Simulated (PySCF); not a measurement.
Gas-phase reaction: Sn2O2 + 4 F2 ⇌ 2 SnF4 + O2

Method: PySCF energies plus ideal-gas RRHO corrections (1 bar). † marks an energy on the PBE0/def2-TZVP geometry and frequencies; other levels use their own. Open shells (unrestricted): O2 (multiplicity 3); the rest are closed-shell singlets. Sn: scalar-relativistic def2 core potential, no spin-orbit coupling. Sn2O2: computed as isolated molecules; such fragments, hydroxides, amides, oligomers or adducts are transient or little studied in the gas.

PBE/def2-TZVP† gives ΔH°(298 K) = -1787 kJ.

**Question.** What do ωB97M-V/def2-TZVP†, LDA/def2-TZVP†, PBE/def2-SVP give?

**Answer.** ωB97M-V/def2-TZVP†: -1896 kJ; LDA/def2-TZVP†: -1826 kJ; PBE/def2-SVP: -1713 kJ. For scale, ΔH°(298 K) is -1787 kJ at this level, -1896 kJ at ωB97M-V/def2-TZVP†, and runs from -2193 to -968 kJ over the 18 levels computed.
